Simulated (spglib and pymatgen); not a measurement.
# Sr$_{2}$CeO$_{4}$ in Pbam

```cif
data_Ce2O8Sr4
_chemical_formula_sum 'Sr4 Ce2 O8'
_space_group_name_H-M_alt 'Pbam'
_space_group_IT_number 55
_space_group_name_Hall '-P 2 2ab'
_cell_length_a 6.12415
_cell_length_b 10.34482
_cell_length_c 3.61843
_cell_angle_alpha 90.000
_cell_angle_beta 90.000
_cell_angle_gamma 90.000
loop_
_atom_site_label
_atom_site_type_symbol
_atom_site_symmetry_multiplicity
_atom_site_Wyckoff_symbol
_atom_site_fract_x
_atom_site_fract_y
_atom_site_fract_z
_atom_site_occupancy
Sr1 Sr 4 h 0.43640 0.17932 0.50000 1
Ce1 Ce 2 a 0.00000 0.00000 0.00000 1
O1 O 4 h 0.27386 0.45702 0.50000 1
O2 O 4 g 0.14327 0.19405 0.00000 1
```

How many optical modes are there at Γ, of which symmetry, and which show in IR and Raman spectra?

Point group mmm, 14 atoms in the primitive cell, 42 modes. Γ = 6Ag + 6B1g + 3B2g + 3B3g + 4Au + 4B1u + 8B2u + 8B3u. Acoustic: B1u + B2u + B3u. IR active: 3B1u + 7B2u + 7B3u. Raman active: 6Ag + 6B1g + 3B2g + 3B3g. Silent: 4Au. (Labels as in phonopy's character tables, standard setting.)

Coordinates from mp-15743 of the Materials Project (computed, not measured). Worked out with spglib and pymatgen to 0.01 Å.
